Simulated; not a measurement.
# Fermi-contact shifts in LiMnF3

Aim: the shifts that the unpaired electrons of Mn give to the NMR lines of 7Li and 19F in LiMnF3 at 298 K.

Program: an electronic-structure code. Level of theory: DFT, r2SCAN, plane-wave PAW, default files (PAW set soft_2), collinear spin, scalar-relativistic. Results are calculated unless marked as measured.

### Step 1. Set-up

The structure is orthorhombic, space group Pmma (No. 51). The conventional cell has a = 7.673 Å, b = 3.258 Å, c = 4.917 Å, α = 90.00°, β = 90.00°, γ = 90.00°. Nearest to Mn lie 6 F at 2.11 to 2.25 Å. F has 1 Li at 1.93 Å and 2 Mn at 2.11 Å nearest. Nearest to F lie 2 Li at 2.00 Å and 2 Mn at 2.25 Å. Nearest to Li lie 4 F at 1.93 to 2.00 Å. Farther neighbours and most contacts between anions are not listed.

The cell is a computed entry of the Materials Project; it need not be the form that is stable at ambient conditions. The atoms were relaxed beforehand at this level of theory at fixed cell, with all moments parallel.

### Step 2. All moments parallel

With all Mn moments parallel, the spin density at each nucleus is that of the fully magnetised paramagnet.

input.yaml

```yaml
crystal:
  lattice:
    - [7.672981, 0.0, 0.0]
    - [0.0, 3.258142, 0.0]
    - [0.0, 0.0, 4.91663]
  atoms:
    - { symbol: Mn, position: [0.5, 0.0, 0.5], spin: 5.0 }
    - { symbol: Mn, position: [0.0, 0.0, 0.5], spin: 5.0 }
    - { symbol: F, position: [0.5741715493, 0.5, 0.7452153831] }
    - { symbol: F, position: [0.9258284507, 0.5, 0.7452153831] }
    - { symbol: F, position: [0.25, 0.0, 0.737578551] }
    - { symbol: F, position: [0.75, 0.0, 0.262421449] }
    - { symbol: F, position: [0.0741715493, 0.5, 0.2547846169] }
    - { symbol: F, position: [0.4258284507, 0.5, 0.2547846169] }
    - { symbol: Li, position: [0.25, 0.5, 0.9727998322] }
    - { symbol: Li, position: [0.75, 0.5, 0.0272001678] }
magnetization:
  spin_polarized: true
kpoints:
  mp_grid: { grid: [3, 7, 5] }
scf:
  lower_state_search: "off"
  occupations: { method: fermi_dirac, width: 0.02 }
hamiltonian:
  xc: r2scan
output:
  efg:
    contact_densities: true
    quadrupole_moments_barn: { Mn: 0.33, Li: -0.0401 }
  forces: false
  write_density: true
  write_potential: true
  elf: true
  volumetric_format: npy
```

Run with:

```bash
$ dft run input.yaml --threads 4 --pin off --max-ram 8192MiB --backend cpu --events-out ev --progress --plain --runs-dir out
```

Numbers of over 12 decimals in the logs are rounded to 6 here.

Output:

```text
[a pick of lines, long numbers rounded; other set-up, energy and force rows are left out]
Functional definition: r2SCAN
Crystal: 10 atoms, lattice volume = 122.914 Å³
Basis set: ecut = 500 eV, 3101 PW (Γ), exchange–correlation on 240×96×144 points (64 copies of the dense FFT grid, shifted against one another)
Symmetry: 8 space group operations
Magnetic group: BNS 51.289 (UNI 387), of the structure as read, at distance tolerance 5.0e-5 Å
k-points: 24 of 105
Functional: x = r2scan, c = r2scan; τ floored in thin density (d = 2e-4 eV/Å³)
SCF iter   1: F=-12577.181104 eV  HF=-13131.692662 eV  |F-HF|=5.55e2  |Δ(HF+E_count)|=         —  Δρ=5.14e-1 (↑1.90e-1 ↓5.14e-1)  dr2=5.95e2  dr2_τ=2.53e0  dr2_m=3.89e1  M=2.502 μB ∫|m|=2.523 μB  β_m=0.30  ethr=3.10e-3  ⟨swp⟩=5.9  Hψ=10026  notcnv=0  defer=8
preconditioner: auto → Kerker (q_TF=auto, 2.529 Å⁻¹)  [metal: Δε(μ)=0.010 eV  Ē_g=15.007 eV  σ=0.020 eV  W_gap=0.13  n_scr=34 (ndim 8)  ℏωp=25.5 eV  f_vac=0.008  D(μ)=12.13/eV (n_scr^D=160)]
SCF iter   2: F=-13079.996517 eV  HF=-13088.859526 eV  |F-HF|=8.86e0  |Δ(HF+E_count)|=    4.28e1  Δρ=7.37e-2 (↑7.27e-2 ↓7.37e-2)  dr2=1.34e1  dr2_τ=1.97e0  dr2_m=1.92e-1  M=10.000 μB ∫|m|=10.001 μB  β_m=0.30  ethr=3.10e-3  ⟨swp⟩=4.5  Hψ=8155  notcnv=0  defer=276  κ⁻¹=1.0e0(r=1)
preconditioner: auto → Resta (q_TF=auto, 2.529 Å⁻¹)  ε∞=4.1  [insulator: Δε(μ)=2.191 eV  Ē_g=12.960 eV  σ=0.020 eV  W_gap=1.00  n_scr=34 (ndim 8)  ℏωp=22.7 eV  f_vac=0.002  D(μ)=0.00/eV (n_scr^D=0)  ε∞_Penn≈4.1]
SCF iter   3: F=-13086.428674 eV  HF=-13088.014792 eV  |F-HF|=1.59e0  |Δ(HF+E_count)|=   8.45e-1  Δρ=4.18e-2 (↑3.71e-2 ↓4.18e-2)  dr2=3.90e0  dr2_τ=1.08e-1  dr2_m=1.72e-1  M=10.000 μB ∫|m|=10.001 μB  β_m=1.20  ethr=3.10e-3  ⟨swp⟩=2.9  Hψ=5655  notcnv=0  defer=298
SCF iter   4: F=-13088.306380 eV  HF=-13088.009373 eV  |F-HF|=2.97e-1  |Δ(HF+E_count)|=   5.42e-3  Δρ=1.90e-2 (↑1.90e-2 ↓1.86e-2)  dr2=1.09e0  dr2_τ=2.78e-2  dr2_m=4.14e-3  M=10.000 μB ∫|m|=10.014 μB  β_m=1.20  ethr=3.10e-3  ⟨swp⟩=3.0  Hψ=5498  notcnv=0  defer=299  κ⁻¹=1.0e0(r=1)
SCF iter   5: F=-13088.791063 eV  HF=-13088.564407 eV  |F-HF|=2.27e-1  |Δ(HF+E_count)|=   5.55e-1  Δρ=9.09e-3 (↑8.45e-3 ↓9.09e-3)  dr2=2.91e-1  dr2_τ=4.29e-3  dr2_m=1.03e-2  M=10.000 μB ∫|m|=10.019 μB  β_m=1.20  ethr=1.40e-3  ⟨swp⟩=2.6  Hψ=5299  notcnv=0  defer=297  κ⁻¹=7.8e-2(r=2)
SCF iter   6: F=-13088.857943 eV  HF=-13088.752132 eV  |F-HF|=1.06e-1  |Δ(HF+E_count)|=   1.88e-1  Δρ=6.01e-3 (↑6.01e-3 ↓5.34e-3)  dr2=1.32e-1  dr2_τ=1.78e-3  dr2_m=2.75e-3  M=10.000 μB ∫|m|=10.019 μB  β_m=1.20  ethr=3.73e-4  ⟨swp⟩=2.5  Hψ=4183  notcnv=0  defer=297  κ⁻¹=2.6e-2(r=3)
SCF iter   7: F=-13088.894843 eV  HF=-13088.898189 eV  |F-HF|=3.35e-3  |Δ(HF+E_count)|=   1.46e-1  Δρ=2.67e-3 (↑2.67e-3 ↓1.69e-3)  dr2=1.55e-2  dr2_τ=3.27e-4  dr2_m=7.65e-4  M=10.000 μB ∫|m|=10.017 μB  β_m=1.20  ethr=1.70e-4  ⟨swp⟩=3.0  Hψ=5122  notcnv=0  defer=297  κ⁻¹=2.7e-3(r=4)
SCF iter   8: F=-13088.895084 eV  HF=-13088.896662 eV  |F-HF|=1.58e-3  |Δ(HF+E_count)|=   1.53e-3  Δρ=1.60e-3 (↑1.60e-3 ↓1.48e-3)  dr2=7.71e-3  dr2_τ=1.70e-4  dr2_m=1.05e-5  M=10.000 μB ∫|m|=10.016 μB  β_m=1.20  ethr=1.99e-5  ⟨swp⟩=2.0  Hψ=4047  notcnv=0  defer=297  κ⁻¹=5.1e-4(r=5)
SCF iter   9: F=-13088.897113 eV  HF=-13088.896314 eV  |F-HF|=7.99e-4  |Δ(HF+E_count)|=   3.48e-4  Δρ=4.16e-4 (↑4.16e-4 ↓3.00e-4)  dr2=3.47e-4  dr2_τ=8.79e-6  dr2_m=2.63e-5  M=10.000 μB ∫|m|=10.016 μB  β_m=1.20  ethr=9.88e-6  ⟨swp⟩=2.6  Hψ=5007  notcnv=0  defer=297  κ⁻¹=8.2e-5(r=6)
SCF iter  10: F=-13088.897175 eV  HF=-13088.896729 eV  |F-HF|=4.47e-4  |Δ(HF+E_count)|=   4.15e-4  Δρ=3.51e-4 (↑3.51e-4 ↓2.77e-4)  dr2=2.29e-4  dr2_τ=4.61e-6  dr2_m=3.15e-6  M=10.000 μB ∫|m|=10.015 μB  β_m=1.20  ethr=4.45e-7  ⟨swp⟩=2.4  Hψ=4252  notcnv=0  defer=297  κ⁻¹=8.5e-6(r=7)
SCF iter  11: F=-13088.897192 eV  HF=-13088.897043 eV  |F-HF|=1.49e-4  |Δ(HF+E_count)|=   3.14e-4  Δρ=1.83e-4 (↑1.83e-4 ↓1.77e-4)  dr2=6.98e-5  dr2_τ=2.36e-6  dr2_m=1.25e-7  M=10.000 μB ∫|m|=10.015 μB  β_m=1.20  ethr=2.94e-7  ⟨swp⟩=2.0  Hψ=4511  notcnv=0  defer=297  κ⁻¹=4.2e-6(r=8)
SCF iter  12: F=-13088.897214 eV  HF=-13088.897212 eV  |F-HF|=2.54e-6  |Δ(HF+E_count)|=   1.69e-4  Δρ=6.74e-5 (↑6.74e-5 ↓4.91e-5)  dr2=6.43e-6  dr2_τ=1.77e-7  dr2_m=7.44e-7  M=10.000 μB ∫|m|=10.016 μB  β_m=1.20  ethr=8.95e-8  ⟨swp⟩=2.0  Hψ=4610  notcnv=0  defer=297  κ⁻¹=4.4e-6(r=8)
SCF iter  13: F=-13088.897217 eV  HF=-13088.897209 eV  |F-HF|=7.54e-6  |Δ(HF+E_count)|=   2.57e-6  Δρ=3.07e-5 (↑3.07e-5 ↓2.64e-5)  dr2=1.74e-6  dr2_τ=4.66e-8  dr2_m=3.05e-8  M=10.000 μB ∫|m|=10.015 μB  β_m=1.20  ethr=8.25e-9  ⟨swp⟩=2.1  Hψ=3942  notcnv=0  defer=297  κ⁻¹=1.9e-6(r=8)
SCF iter  14: F=-13088.897217 eV  HF=-13088.897216 eV  |F-HF|=1.41e-6  |Δ(HF+E_count)|=   6.62e-6  Δρ=1.45e-5 (↑1.45e-5 ↓1.32e-5)  dr2=5.43e-7  dr2_τ=1.31e-8  dr2_m=7.83e-9  M=10.000 μB ∫|m|=10.015 μB  β_m=1.20  ethr=2.22e-9  ⟨swp⟩=2.0  Hψ=3497  notcnv=0  defer=297  κ⁻¹=1.5e-6(r=8)
SCF iter  15: F=-13088.897218 eV  HF=-13088.897217 eV  |F-HF|=1.38e-7  |Δ(HF+E_count)|=   1.44e-6  Δρ=4.94e-6 (↑4.94e-6 ↓4.84e-6)  dr2=6.38e-8  dr2_τ=1.52e-9  dr2_m=7.57e-10  M=10.000 μB ∫|m|=10.015 μB  β_m=1.20  ethr=1.28e-10  ⟨swp⟩=9.0  Hψ=11455  notcnv=0  κ⁻¹=1.8e-6(r=8)
SCF iter  16: F=-13088.897218 eV  HF=-13088.897218 eV  |F-HF|=2.15e-8  |Δ(HF+E_count)|=   1.26e-7  Δρ=2.81e-6 (↑2.81e-6 ↓2.61e-6)  dr2=2.41e-8  dr2_τ=5.99e-10  dr2_m=6.07e-10  M=10.000 μB ∫|m|=10.015 μB  β_m=1.20  ethr=8.18e-11  ⟨swp⟩=3.6  Hψ=6490  notcnv=0  κ⁻¹=1.0e-6(r=8)
SCF iter  17: F=-13088.897218 eV  HF=-13088.897218 eV  |F-HF|=1.02e-8  |Δ(HF+E_count)|=   3.96e-8  Δρ=1.33e-6 (↑1.33e-6 ↓1.10e-6)  dr2=3.90e-9  dr2_τ=9.59e-11  dr2_m=2.09e-10  M=10.000 μB ∫|m|=10.015 μB  ethr=3.09e-11  ⟨swp⟩=4.0  Hψ=6633  notcnv=0
SCF 1 converged in 17 iterations: F = -13088.897218 eV  dr2 = 3.90e-9
SCF converged after 17 iterations
Magnetization: 10.0000 μB (44.0000 up, 34.0000 down)
Absolute magnetization: 10.0154 μB (∫|ρ↑−ρ↓|, with the PAW one-centre terms)
Per-site moments (μB) at R_I (Å): [(4.238343, 0.868341), (4.238343, 0.868341), (0.063271, 0.797982), (0.063271, 0.797982), (0.050498, 0.824108), (0.050498, 0.824108), (0.063271, 0.797982), (0.063271, 0.797982), (0.00114204, 0.797982), (0.00114204, 0.797982)]
Free energy (F): -13088.897218 eV
Fermi energy:    6.086902 eV
--- PAW observables at the nuclei: V_zz in 10²¹ V/m², potentials from the cell's mean, atoms counted from 1 ---
  atom   1  Mn V_zz =    -4.075420   η = 0.9374   by run symmetry: allowed   C_q = -32.5193 MHz
            electrostatic potential = -3024.505085 V   contact ρ = 87682.044465 e/Å³   contact ρ_s (e/Å³): all electrons -4.137087, valence +6.417654
  atom   2  Mn V_zz =    -4.075420   η = 0.9374   by run symmetry: allowed   C_q = -32.5193 MHz
            electrostatic potential = -3024.505085 V   contact ρ = 87682.044465 e/Å³   contact ρ_s (e/Å³): all electrons -4.137087, valence +6.417654
  atom   3  F  V_zz =    -4.903147   η = 0.5633   by run symmetry: allowed
            electrostatic potential = -735.844199 V   contact ρ = 3119.808004 e/Å³   contact ρ_s (e/Å³): all electrons +0.900378, valence +1.087773
  atom   4  F  V_zz =    -4.903147   η = 0.5633   by run symmetry: allowed
            electrostatic potential = -735.844199 V   contact ρ = 3119.808004 e/Å³   contact ρ_s (e/Å³): all electrons +0.900378, valence +1.087773
  atom   5  F  V_zz =    -2.125219   η = 0.8717   by run symmetry: allowed
            electrostatic potential = -735.712863 V   contact ρ = 3119.739492 e/Å³   contact ρ_s (e/Å³): all electrons +0.865180, valence +1.014381
  atom   6  F  V_zz =    -2.125219   η = 0.8717   by run symmetry: allowed
            electrostatic potential = -735.712863 V   contact ρ = 3119.739492 e/Å³   contact ρ_s (e/Å³): all electrons +0.865180, valence +1.014381
  atom   7  F  V_zz =    -4.903147   η = 0.5633   by run symmetry: allowed
            electrostatic potential = -735.844199 V   contact ρ = 3119.808004 e/Å³   contact ρ_s (e/Å³): all electrons +0.900378, valence +1.087773
  atom   8  F  V_zz =    -4.903147   η = 0.5633   by run symmetry: allowed
            electrostatic potential = -735.844199 V   contact ρ = 3119.808004 e/Å³   contact ρ_s (e/Å³): all electrons +0.900378, valence +1.087773
  atom   9  Li V_zz =    -0.070937   η = 0.3773   by run symmetry: allowed   C_q = +0.0688 MHz
            electrostatic potential = -167.723772 V   contact ρ = 93.977120 e/Å³   contact ρ_s (e/Å³): all electrons +0.008476, valence +0.007753
  atom  10  Li V_zz =    -0.070937   η = 0.3773   by run symmetry: allowed   C_q = +0.0688 MHz
            electrostatic potential = -167.723772 V   contact ρ = 93.977120 e/Å³   contact ρ_s (e/Å³): all electrons +0.008476, valence +0.007753
--- Band table (eV; the first three rows and the last of 48) ---
  k-point 0 ↑: bands = ["-79.3733", "-79.3732", "-46.9202", "-46.9175", "-46.8821", "-46.8816", "-46.8322", "-46.8321", "-41.0925", "-41.0918", "-20.2363", "-20.0352", "-19.8512", "-19.8004", "-19.7690", "-19.6403", "-2.1556", "-1.9013", "-1.4795", "-1.3045", "-1.1910", "-1.1838", "-0.9608", "-0.7714", "-0.5599", "-0.4640", "-0.2281", "-0.2112", "-0.0795", "0.2863", "0.2902", "0.3838", "0.5912", "0.8951", "2.8141", "2.8315", "2.8401", "3.0198", "3.0651", "3.1712", "3.8415", "4.1573", "4.6956", "4.7376", "7.3982", "10.2320", "10.6534", "12.2907", "14.6851", "15.4292", "15.4717", "15.6313", "15.7547", "16.2808"]
  k-point 1 ↑: bands = ["-79.3733", "-79.3732", "-46.9202", "-46.9175", "-46.8821", "-46.8816", "-46.8322", "-46.8321", "-41.0925", "-41.0918", "-20.2071", "-20.0047", "-19.8659", "-19.8016", "-19.7850", "-19.6729", "-2.0759", "-1.8956", "-1.4682", "-1.3437", "-1.2389", "-1.2211", "-0.8951", "-0.8625", "-0.4872", "-0.3153", "-0.1701", "-0.1513", "-0.0706", "0.1009", "0.2506", "0.3572", "0.5102", "0.8369", "2.8134", "2.8311", "2.8516", "3.0197", "3.0872", "3.1774", "3.8099", "4.2130", "4.6825", "4.7254", "7.7544", "10.4244", "10.7617", "11.7464", "13.6583", "14.4145", "15.8012", "16.0258", "16.7712", "17.1222"]
  k-point 2 ↑: bands = ["-79.3733", "-79.3732", "-46.9202", "-46.9175", "-46.8821", "-46.8817", "-46.8322", "-46.8321", "-41.0924", "-41.0918", "-20.1445", "-19.9350", "-19.9158", "-19.8051", "-19.7982", "-19.7458", "-1.9804", "-1.9243", "-1.3978", "-1.2740", "-1.2656", "-1.1321", "-0.9824", "-0.9814", "-0.3635", "-0.2816", "-0.1075", "-0.0991", "-0.0602", "0.0007", "0.0840", "0.1819", "0.5901", "0.7237", "2.8121", "2.8304", "2.8678", "3.0191", "3.1166", "3.1857", "3.7585", "4.2994", "4.6612", "4.7054", "8.5725", "10.2829", "11.0054", "11.5308", "12.1993", "13.7878", "16.1216", "16.7597", "16.8752", "17.4489"]
  k-point 23 ↓: bands = ["-72.7845", "-72.7845", "-41.0854", "-41.0851", "-40.3969", "-40.3944", "-40.3239", "-40.3235", "-40.2919", "-40.2917", "-19.7811", "-19.7466", "-19.7114", "-19.6987", "-19.6276", "-19.5988", "-1.4412", "-1.4198", "-1.1932", "-1.1075", "-0.9271", "-0.8286", "-0.7371", "-0.6453", "-0.3250", "-0.2367", "-0.1681", "-0.1002", "-0.0337", "0.0176", "0.2540", "0.3374", "0.7836", "0.9964", "8.4221", "8.6543", "8.6694", "8.6864", "8.9910", "9.0285", "9.5085", "9.7039", "9.7647", "9.7721", "12.4300", "12.8599", "13.4154", "13.9458", "14.6825", "14.9110", "15.6810", "16.2803", "16.5338", "16.7056"]
```

The job ended after 42 s (4 threads of Arm Neoverse N1, shared host; peak memory 0.91 GiB).

The cell holds 10.00 μB on 2 Mn, so S = 2.50. The contact field is B = (2μ₀/3) μB ρ_s, 7.769 T for 1 e/Å³, and A_iso = γB/(2πS) sums over all ions. The valence part leaves out the polarisation of the shells that the files keep in the core (H has none; for Li and Na most or all inner electrons count as valence):

```csv
site,atom,atoms in cell,links to Mn,field (T),valence part (T),A_iso (MHz)
Li,9,2,8 Mn through links of 108° (4) and 127° (4),0.0659,0.0602,0.436
F(1),3,4,bonded to 2 Mn at 2.11 Å,7.00,8.45,112
F(2),5,2,bonded to 2 Mn at 2.25 Å,6.72,7.88,108
```

[end of part 1 of 2]

[Logs are printed without paths, hosts, clocks, repeated set-up lines and the standing remarks that a program may print on its own settings, such as how far it seeks lower states.]

[Hosts, paths, dates, database ids (printed as entryN), source tags and the programs' standing remarks are cut or masked in the printed files.]
